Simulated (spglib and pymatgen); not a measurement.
Space group P6₃/mmc (No. 194); a = b = 5.8422 Å, c = 4.8926 Å, α = β = 90.00°, γ = 120.00°

| atom | site | symmetry | x | y | z |
|---|---|---|---|---|---|
| Cd | 2d | -6m2 | 0.6667 | 0.3333 | 0.2500 |
| Au | 6h | mm2 | 0.1663 | 0.3326 | 0.2500 |

Q: List the strongest reflections for Cu Kα radiation (λ = 1.54184 Å).

A: Simulated powder pattern, Cu Kα, λ = 1.54184 Å (kinematic, ideal powder, no thermal factors, no anomalous dispersion; the 30 strongest lines at most, above 1 %, up to 2θ = 90°):

```tsv
2θ (°)	d (Å)	I/Imax (%)	hkl
17.53	5.060	1.8	(1 0 -1 0)
25.32	3.517	4.2	(1 0 -1 1)
30.60	2.921	1.9	(1 1 -2 0)
35.49	2.530	23	(2 0 -2 0)
36.74	2.446	28	(0002)
40.13	2.247	100	(2 0 -2 1)
48.54	1.875	1.1	(1 1 -2 2)
51.29	1.781	1.6	(2 1 -3 1)
52.00	1.759	16	(2 0 -2 2)
63.72	1.461	17	(2 2 -4 0)
68.45	1.371	21	(2 0 -2 3)
75.10	1.265	2.7	(4 0 -4 0)
75.87	1.254	21	(2 2 -4 2)
78.03	1.225	15	(4 0 -4 1)
78.14	1.223	3.3	(0004)
86.65	1.124	3.9	(4 0 -4 2)
88.87	1.101	3.7	(2 0 -2 4)
```

Coordinates from mp-865144 of the Materials Project (computed, not measured). By spglib and pymatgen, symprec 0.01 Å.
